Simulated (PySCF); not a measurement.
Gas-phase reaction: C2Cl4 + 2 CCl4 → 4 CCl3

Computed with PySCF (xtb for GFN2) and rigid-rotor harmonic-oscillator thermochemistry at 1 bar. Table values come from the NASA 1993 polynomials. † marks an energy on the PBE0/def2-TZVP geometry and frequencies; other levels use their own. MP2 and CCSD(T) freeze the core. Open shells (unrestricted): CCl3 (multiplicity 2); the rest are closed-shell singlets. GFN2 has no spin-polarisation term. MP2 isn't extrapolated to the basis-set limit; its ΔH°(298 K) is 542.1 kJ in def2-SVP and 554.8 kJ in def2-TZVPP. CCSD(T) isn't extrapolated to the basis-set limit; its ΔH°(298 K) is 487.8 kJ in def2-SVP and 487.6 kJ in def2-TZVPP. The harmonic model lacks anharmonicity and excited electronic states, which grow with temperature; levels with a mode under 35 cm⁻¹ are left out. Soft modes under 120 cm⁻¹ make the harmonic entropy rough for C2Cl4. The table's entry may be an old estimate for C2Cl4, CCl3 (not checked at source).

log10 K (1 bar standard state):

```json
[
 {"T (K)": "500", "table": "-42.7", "BLYP/def2-TZVP†": "-28.4", "CCSD(T)/def2-TZVPP†": "-38.1", "GFN2-xTB": "-45.5", "MP2/def2-TZVPP†": "-45.1", "PBE0/def2-QZVP†": "-30.5"},
 {"T (K)": "800", "table": "-22.4", "BLYP/def2-TZVP†": "-13.0", "CCSD(T)/def2-TZVPP†": "-19.1", "GFN2-xTB": "-24.1", "MP2/def2-TZVPP†": "-23.5", "PBE0/def2-QZVP†": "-14.3"},
 {"T (K)": "1000", "table": "-15.7", "BLYP/def2-TZVP†": "-7.9", "CCSD(T)/def2-TZVPP†": "-12.8", "GFN2-xTB": "-17.0", "MP2/def2-TZVPP†": "-16.3", "PBE0/def2-QZVP†": "-9.0"},
 {"T (K)": "1200", "table": "-11.3", "BLYP/def2-TZVP†": "-4.6", "CCSD(T)/def2-TZVPP†": "-8.6", "GFN2-xTB": "-12.3", "MP2/def2-TZVPP†": "-11.6", "PBE0/def2-QZVP†": "-5.5"},
 {"T (K)": "2000", "table": "-2.5", "BLYP/def2-TZVP†": "2.0", "CCSD(T)/def2-TZVPP†": "-0.4", "GFN2-xTB": "-3.0", "MP2/def2-TZVPP†": "-2.2", "PBE0/def2-QZVP†": "1.5"}
]
```
Ten kJ in ΔG° is worth 1.04 decades in K at 500 K and 0.26 at 2000 K.
